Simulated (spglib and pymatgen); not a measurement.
A powder of V$_{4}$GaS$_{8}$ is cubic.

Simulated powder pattern, Cu Kα, λ = 1.54184 Å (kinematic, ideal powder, no thermal factors, no anomalous dispersion; the 18 strongest lines at most, above 1 %, up to 2θ = 90°):

| 2θ (°) | I/Imax (%) |
|---|---|
| 15.81 | 34 |
| 18.28 | 38 |
| 25.96 | 27 |
| 30.54 | 92 |
| 31.93 | 16 |
| 37.04 | 88 |
| 40.50 | 24 |
| 45.79 | 30 |
| 48.74 | 62 |
| 53.38 | 100 |
| 63.57 | 7.7 |
| 66.75 | 13 |
| 69.09 | 7.3 |
| 72.91 | 15 |
| 75.17 | 16 |
| 78.88 | 12 |
| 84.72 | 17 |
| 86.89 | 7.9 |

Q: What lattice and cell parameters give these lines?

A: With 1/d² = (h² + k² + l²)/a², the values of sin²θ stand in the ratios 3 : 4 : 8 : 11 : 12 : 16 : 19 : 24 : 27 : 32 : 44 : 48 : 51 : 56 : 59 : 64 : 72 : 75. Centring F, a = 9.709 Å, b = 9.709 Å, c = 9.709 Å, α = 90.00°, β = 90.00°, γ = 90.00°. Lines: 15.81° (111), 18.28° (200), 25.96° (220), 30.54° (311), 31.93° (222), 37.04° (400), 40.50° (331), 45.79° (422), 48.74° (511)+(333), 53.38° (440), 63.57° (622), 66.75° (444), 69.09° (711)+(551), 72.91° (642), 75.17° (553)+(731), 78.88° (800), 84.72° (822)+(660), 86.89° (555)+(751). The structure behind the pattern has space group F-43m (No. 216); the lines alone need not fix it.

The structure is the DFT-relaxed one (GGA, GGA+U or r2SCAN) of Materials Project entry mp-4474. By spglib and pymatgen, symprec 0.01 Å.
